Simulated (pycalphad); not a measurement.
An equivalent pycalphad script:

```python
from pycalphad import Database, equilibrium, calculate, variables as v
import numpy as np
db = Database('COST507.tdb')
comps = ['ZN', 'CU', 'VA']
phases = ['BCC_B2', 'CUZN_GAMMA', 'FCC_A1', 'HCP_A3', 'HCP_ZN', 'LIQUID']
eq = equilibrium(db, comps, phases, {v.X('CU'): 0.1326, v.T: np.arange(850, 299, -25), v.P: 101325, v.N: 1}, output=['HM', 'SM'])
```

Source of the numbers: pycalphad with the COST 507 light-alloy database (1999); pressure 1 atm. These are 1990s assessments: newer ones move some temperatures and phases. Phase fractions are per mole of atoms. Kinetics are ignored, which matters at the lower temperatures.

Results at three of the temperatures:

```
T = 550.00 K, P = 101325 Pa, N = 1 mol of atoms
G = -29860 J/mol, H = 2998 J/mol, S = 59.74 J/(mol K)  (SER reference)
chemical potentials (J/mol): Zn -25159, Cu -60615
phase             fraction      x(Zn)      x(Cu)
HCP_A3              0.9763     0.8644     0.1356
HCP_ZN              0.0237     0.9899     0.0101
```

```
T = 400.00 K, P = 101325 Pa, N = 1 mol of atoms
G = -21525 J/mol, H = -1116 J/mol, S = 51.02 J/(mol K)  (SER reference)
chemical potentials (J/mol): Zn -17066, Cu -50692
phase             fraction      x(Zn)      x(Cu)
HCP_A3              0.9005     0.8531     0.1469
HCP_ZN              0.0995     0.9968     0.0032
```

```
T = 375.00 K, P = 101325 Pa, N = 1 mol of atoms
G = -20270 J/mol, H = -1779 J/mol, S = 49.31 J/(mol K)  (SER reference)
chemical potentials (J/mol): Zn -15853, Cu -49165
phase             fraction      x(Zn)      x(Cu)
HCP_A3              0.8889     0.8511     0.1489
HCP_ZN              0.1111     0.9976     0.0024
```

Changes of the phase set, refined by bisection:

```tsv
T (K)	phases above	phases below
711.7	hcp + liquid	hcp
591.7	hcp	hcp + hcp (Zn)
```

HCP_A3 is hcp; HCP_ZN is hcp (Zn). In Cu-Zn the hcp model also describes the ε phase near CuZn₄.
